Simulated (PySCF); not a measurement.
Gas-phase reaction: 4 H₃SiOH → i-Si₄H₁₀ + 6 H + 2 O₂

Computed with PySCF and rigid-rotor harmonic-oscillator thermochemistry at 1 bar. † marks an energy on the PBE0/def2-TZVP geometry and frequencies; other levels use their own. MP2 and CCSD(T) freeze the core. 6-31G* has spherical d functions here. Open shells (unrestricted): H (multiplicity 2), O₂ (multiplicity 3); the rest are closed-shell singlets. B3LYP is the form with VWN-RPA correlation. H₃SiOH: computed as isolated molecules; such fragments, hydroxides, amides, oligomers or adducts are transient or little studied in the gas. MP2 isn't extrapolated to the basis-set limit; its ΔH°(298 K) is 2334.0 kJ in def2-SVP and 2551.4 kJ in def2-TZVPP. CCSD(T) isn't extrapolated to the basis-set limit. The harmonic model lacks anharmonicity and excited electronic states, which grow with temperature; levels with a mode under 35 cm⁻¹ are left out. Internal rotation in H₃SiOH, i-Si₄H₁₀ is treated as a harmonic vibration of one conformer, which makes the entropy rough.

```json
[
 {"level": "B3LYP/6-31G*", "ΔE electronic, kJ": "2487", "ΔH°(298 K), kJ": "2357", "ΔS°(298 K), J/K": "482", "ΔG°(800 K), kJ": "1945"},
 {"level": "B3LYP/def2-TZVP†", "ΔE electronic, kJ": "2641", "ΔH°(298 K), kJ": "2510", "ΔS°(298 K), J/K": "476", "ΔG°(800 K), kJ": "2104"},
 {"level": "BLYP/def2-TZVP†", "ΔE electronic, kJ": "2566", "ΔH°(298 K), kJ": "2436", "ΔS°(298 K), J/K": "476", "ΔG°(800 K), kJ": "2029"},
 {"level": "CCSD(T)/def2-SVP†", "ΔE electronic, kJ": "2476", "ΔH°(298 K), kJ": "2345", "ΔS°(298 K), J/K": "476", "ΔG°(800 K), kJ": "1939"},
 {"level": "HF/def2-TZVP†", "ΔE electronic, kJ": "2315", "ΔH°(298 K), kJ": "2185", "ΔS°(298 K), J/K": "476", "ΔG°(800 K), kJ": "1778"},
 {"level": "MP2/def2-SVP†", "ΔE electronic, kJ": "2465", "ΔH°(298 K), kJ": "2334", "ΔS°(298 K), J/K": "476", "ΔG°(800 K), kJ": "1927"},
 {"level": "PBE/def2-SVP", "ΔE electronic, kJ": "2360", "ΔH°(298 K), kJ": "2235", "ΔS°(298 K), J/K": "479", "ΔG°(800 K), kJ": "1826"},
 {"level": "r2SCAN/def2-TZVP†", "ΔE electronic, kJ": "2562", "ΔH°(298 K), kJ": "2431", "ΔS°(298 K), J/K": "476", "ΔG°(800 K), kJ": "2025"},
 {"level": "LDA/def2-TZVP†", "ΔE electronic, kJ": "2717", "ΔH°(298 K), kJ": "2586", "ΔS°(298 K), J/K": "476", "ΔG°(800 K), kJ": "2179"},
 {"level": "ωB97X-V/def2-TZVP†", "ΔE electronic, kJ": "2597", "ΔH°(298 K), kJ": "2467", "ΔS°(298 K), J/K": "476", "ΔG°(800 K), kJ": "2060"}
]
```
ΔH° is lowest at HF/def2-TZVP† and highest at LDA/def2-TZVP†. No reference value is set beside these.
